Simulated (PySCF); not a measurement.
Gas-phase reaction: 2 GeF₂ + F₂ + H₂ ⇌ 2 GeHF₃

Energies from PySCF, thermal terms from the rigid-rotor harmonic-oscillator model, ideal gas at 1 bar. † marks an energy on the PBE0/def2-TZVP geometry and frequencies; other levels use their own. CCSD(T) freezes the core. 6-31G* has spherical d functions here. All species are closed-shell singlets. B3LYP is the form with VWN-RPA correlation. Ge: all electrons, no relativistic terms. GeHF₃: computed as isolated molecules; such fragments, hydroxides, amides, oligomers or adducts are transient or little studied in the gas. CCSD(T) isn't extrapolated to the basis-set limit; its ΔH°(298 K) is -751.2 kJ in def2-SVP and -769.3 kJ in def2-TZVPP. The harmonic model lacks anharmonicity and excited electronic states, which grow with temperature; levels with a mode under 35 cm⁻¹ are left out.

ΔH° and ΔS° at 298 K: B3LYP/6-31G* -652 kJ, -285 J/K; B3LYP/def2-TZVP† -675 kJ, -285 J/K; CCSD(T)/def2-SVP† -751 kJ, -285 J/K.

**Question.** With the heat capacities included, give log10 K (1 bar) at 1000, 1200, 1400, 1600, 2000 K from B3LYP/6-31G*, B3LYP/def2-TZVP†, CCSD(T)/def2-SVP†.

**Answer.** 
```tsv
T (K)	B3LYP/6-31G*	B3LYP/def2-TZVP†	CCSD(T)/def2-SVP†
1000	19.2	20.4	24.4
1200	13.6	14.6	17.9
1400	9.6	10.5	13.3
1600	6.6	7.4	9.9
2000	2.6	3.2	5.2
```
